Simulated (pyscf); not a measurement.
Single points on ωB97X-D3(BJ)/def2-SVP structures (PySCF, gas phase). MP2 and CC: frozen core, UHF for open shells. ΔMP2 is the change of the MP2 total energy from the triple- to the quadruple-zeta basis.

**Question.** What is the homolytic dissociation enthalpy (298 K, CCSD(T)/def2-TZVPP + ΔMP2(QZVPP)) of the Al–P bond of H₂Al–PH–SiH: [singlet], to AlH₂• + [HSi=PH]•?

**Answer.** Al–P to AlH₂• + [HSi=PH]•: 70.7 kcal/mol. The radicals are drawn with the spin at the cut bond; how far it spreads was not checked. H₂Al–PH–SiH: [singlet] may be a fragile minimum: a first optimisation, from another start, lost the drawn bonds. [HSi=PH]• lies 5.2 kcal/mol over its isomer H₂Si=P•, and others may lie lower still (electronic energy, ωB97M-D3(BJ)). Other isomers of H₂Al–PH–SiH: [singlet] were not searched in full and may lie lower. The CCSD(T) − MP2 part came from the unnamed code, without density fitting, on the same reference. An open-shell T1 diagnostic exceeds 0.045. A UHF reference is spin-contaminated (<S²> up to 1.15), which harms MP2 most.
